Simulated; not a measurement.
Cost against accuracy: kpoints.mp_grid.grid for AgI (F-43m, 2 atoms in the cell)

```
CELL_PARAMETERS angstrom
      0.00000     3.36152     3.36152
      3.36152     0.00000     3.36152
      3.36152     3.36152     0.00000
ATOMIC_POSITIONS crystal
  Ag 0.00000 0.00000 0.00000
  I  0.75000 0.75000 0.75000
```

Computed with HSE06, PAW files made with PBE (plane waves).

Base settings: basis.ecutwfc = 420 eV; kpoints.mp_grid.grid = 5 5 5; hamiltonian.xc = hse06; hamiltonian.pseudopotentials = {kind: paw} (the program's default PAW files); scf.occupations.method = fixed.

Misses are taken against the tightest run, 6 6 6, which need not be fully converged itself. The energy is the free energy per atom.

Core times come from one kind of shared machine and are given to one figure; runs under 30 s give none.

The starting cell comes from a database of computed structures (which also holds hypothetical and non-ambient phases and stackings), without a prior relaxation at this level. Its lattice was rescaled by a random factor within 2.5 % of one. The program's pressure includes its estimate of the finite-basis (Pulay) stress.

| kpoints.mp_grid.grid | energy less reference (meV/atom) | pressure less reference (GPa) | core time / reference (rough) |
|---|---|---|---|
| 2 2 2 | 227.10 | 2.17 | – |
| 3 3 3 | 28.69 | 0.39 | – |
| 4 4 4 | 4.28 | 0.07 | 0.3 |
| 5 5 5 | 0.64 | 0.01 | 0.6 |
| 6 6 6 | 0.00 | 0.00 | 1 |

Coarsest setting among those run that, with all tighter ones, holds the energy within 5 meV/atom of the reference: 4 4 4, off by 4.3 meV/atom; it needs about 0.3 of the reference's time.

Coarsest setting among those run that, with all tighter ones, holds the energy within 2 meV/atom of the reference: 5 5 5, off by 0.64 meV/atom; its saving against the reference is no more than about a factor of 2 in time.

Keys are those of the program.
